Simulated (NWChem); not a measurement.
```csv
,SMILES,formula,geometry optimised at
A,Cl[Si](O)(Cl)C,CH4Cl2OSi,PBE0/def2-SVP
B,[SH][GeH3],GeH4S,PBE-D3(BJ)/def2-SVP
C,[Ti]([NH2])(=[S])[Cl],TiNH2SCl,PBE0/def2-SVP
D,O[Si@H]1C=NC=N1,C2H4N2OSi,PBE0/def2-SVP
```

Problem. Rank by dipole moment, lowest first, as NWChem gives it at Hartree-Fock/STO-3G. Flexible species stand in one conformer each, which need not be the lowest.

Solution. B (1.14 D), D (1.51 D), A (2.43 D), C (3.89 D)
